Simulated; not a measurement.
A user runs the unnamed code on Sr3Ir2O7 (I4/mmm, 12 atoms in the cell) and asks whether the run is sound. The aim is a self-consistent single point with DFT, PBE, plane waves, default PAW files.

The input file:

Input for a build of the unnamed code from before 0.2:
```yaml
crystal:
  lattice:
    - [-2.018277, 2.018277, 10.546793]
    - [2.018277, -2.018277, 10.546793]
    - [2.018277, 2.018277, -10.546793]
  atoms:
    - { symbol: Sr, position: [0.500000, 0.500000, 0.000000] }
    - { symbol: Sr, position: [0.315200, 0.315200, 0.000000] }
    - { symbol: Sr, position: [0.684800, 0.684800, 0.000000] }
    - { symbol: Ir, position: [0.097800, 0.097800, 0.000000] }
    - { symbol: Ir, position: [0.902200, 0.902200, 0.000000] }
    - { symbol: O, position: [0.000000, 0.000000, 0.000000] }
    - { symbol: O, position: [0.595800, 0.095800, 0.500000] }
    - { symbol: O, position: [0.095800, 0.595800, 0.500000] }
    - { symbol: O, position: [0.404200, 0.904200, 0.500000] }
    - { symbol: O, position: [0.904200, 0.404200, 0.500000] }
    - { symbol: O, position: [0.193600, 0.193600, 0.000000] }
    - { symbol: O, position: [0.806400, 0.806400, 0.000000] }
basis:
  ecutwfc: 420.0 eV
kpoints:
  mp_grid:
    grid: [7, 7, 7]
hamiltonian:
  xc: pbe
  pseudopotentials:
    kind: paw
scf:
  occupations:
    method: gaussian
    width: 2.0 eV
output:
  forces: true
  eigenvalues: true
  stress: true
```

Output (repeated stretches shortened):

```
WARN dft: RAYON_NUM_THREADS=1 ignored (pool sized by the plan → 1); use --threads N
basis.fft_grid_basis auto: the FFT boxes are laid along the combinations [[1, 0, 1], [0, 1, 1], [0, 0, 1]] of the cell's own vectors, 4.037, 4.037 and 10.926 Å …
scf.n_bands auto-derived: 81 (N_el = 106.0; filled up to band 53; 65 by the electrons, moments and atoms)
Pseudopotentials: kind: paw
Pseudopotential: Sr, paw, valence charge 10
Pseudopotential: Ir, paw, valence charge 17
Pseudopotential: O, paw, valence charge 6
Crystal: 12 atoms, lattice volume = 171.847 Å³
Basis set: ecut = 420 eV, 3407 PW (Γ), FFT grids on a1+a3, a2+a3, a3, exchange–correlation on 54×54×150 points (8 copies of the dense FFT grid, shifted against one another)
Bands: 81, of which v1, the nominal top of the filled ones, is band 53 counted from 1 (52 counted from 0)
Symmetry: 16 space group operations
Space group: I4/mmm (ITA 139), of the structure as read, at distance tolerance 5.6e-5 Å
k-points: 40 of 343
Initial density: superposition of atomic densities (neutral atoms: chi_scale 0, normalization atom), corrected by the library's trained network
Initial wavefunctions: pseudopotential atomic-orbital guess
Eigensolver: davidson
Functional: x = pbe(κ = 0.804, μ = 0.2195149727645171), c = pbe(β = 0.06672455060314922)
SCF iter   1: F=—  HF=-38483.531321 eV  |F-HF|=—  |Δ(HF+E_count)|=         —  Δρ=1.80e-2  dr2=6.86e-1  ethr=1.77e-3  ⟨swp⟩=8.8  Hψ=16102  notcnv=0
all-band conjugate gradients solve this SCF's bands
preconditioner: auto → LDOS
SCF iter   2: F=—  HF=-38483.438935 eV  |F-HF|=—  |Δ(HF+E_count)|=   9.24e-2  Δρ=3.50e-3  dr2=1.37e-2  ethr=6.47e-4  ⟨swp⟩=1.0  Hψ=3760  notcnv=0
   [... lines left out ...]
SCF iter   5: F=—  HF=-38483.434986 eV  |F-HF|=—  |Δ(HF+E_count)|=   8.19e-5  Δρ=1.19e-4  dr2=2.31e-5  ethr=3.24e-7  ⟨swp⟩=2.0  Hψ=4817  notcnv=0
SCF iter   6: F=—  HF=-38483.435002 eV  |F-HF|=—  |Δ(HF+E_count)|=   1.58e-5  Δρ=1.48e-5  dr2=2.64e-7  ethr=2.18e-8  ⟨swp⟩=2.0  Hψ=4908  notcnv=0
SCF iter   7: F=-38483.435002 eV  HF=-38483.435002 eV  |F-HF|=6.70e-9  |Δ(HF+E_count)|=   3.57e-8  Δρ=4.80e-6  dr2=2.51e-8  ethr=9.43e-11  ⟨swp⟩=9.4  Hψ=15616  notcnv=0
SCF 1 converged in 7 iterations: F = -38483.435002 eV  dr2 = 2.51e-8
Free energy (F): -38483.435002 eV
Internal energy: -38475.625346 eV  (E = F + TS)
E sigma→0 (E₀):  -38479.530174 eV
Entropy (-TS):   -7.809656 eV (-650.805 meV/atom)
Fermi energy:    11.771097 eV
--- Forces (eV/Å), atoms counted from 1 ---
  atom   1  Sr    -0.00000000     0.00000000     0.00000000
  atom   2  Sr     0.00000000     0.00000000     0.32922725
  atom   3  Sr     0.00000000     0.00000000    -0.32922725
  atom   4  Ir    -0.00000000     0.00000000    -0.14566828
  atom   5  Ir     0.00000000     0.00000000     0.14566828
  atom   6  O      0.00000000     0.00000000     0.00000000
  atom   7  O     -0.00000000     0.00000000     0.06236222
   [... lines left out ...]
  atom  12  O      0.00000000     0.00000000    -0.81536094
--- Stress (GPa, compression-positive) ---
        0.672375       0.000000       0.000000
        0.000000       0.672375       0.000000
       -0.000000      -0.000000      -1.919204
  P = ⅓ Tr σ = -0.1915 GPa (-1.915 kbar)
  The stress holds the Pulay correction. Without it, at fixed plane waves, as pw.x and ABINIT print it: P = -0.6753 GPa
```

Question: Can these results be used? Check the input.

Answer: The run is not sound. The fault is a smearing width that is far too large. A width of many tenths of an electronvolt moves electrons far across the Fermi level or the gap, and the free energy and its derivatives carry a large smearing term. To fix it, use a width small against the gap or band features. The run converged in 7 iterations without an error; against the sound input the free energy drops by 376 meV/atom, the pressure goes from -6.26 to -0.19 GPa and the largest force goes from 0.559 to 0.815 eV/Å.

An input that runs soundly differs in these lines (not the only fix; some lines may just follow from the change or write a value another way):
```diff
-    width: 2.0 eV
+    width: 0.272 eV
```

With that input, the run converged in 9 iterations: free energy E − TS (on the zero of these files) -38478.9220 eV; Fermi level (on the code's own zero) 11.17 eV; pressure -6.26 GPa; largest force (vector length) 0.559 eV/Å (DFT, PBE, plane waves, default PAW files).

On the sound input: the starting cell was generated: these elements placed on a structure prototype, without a prior relaxation; it need not be a known phase or ordering of this composition. Spin-orbit coupling is off. Spin polarisation is off. With a pressure of about -6 GPa the cell is away from its equilibrium volume at this level. The unnamed code's pressure includes its estimate of the finite-basis (Pulay) stress.
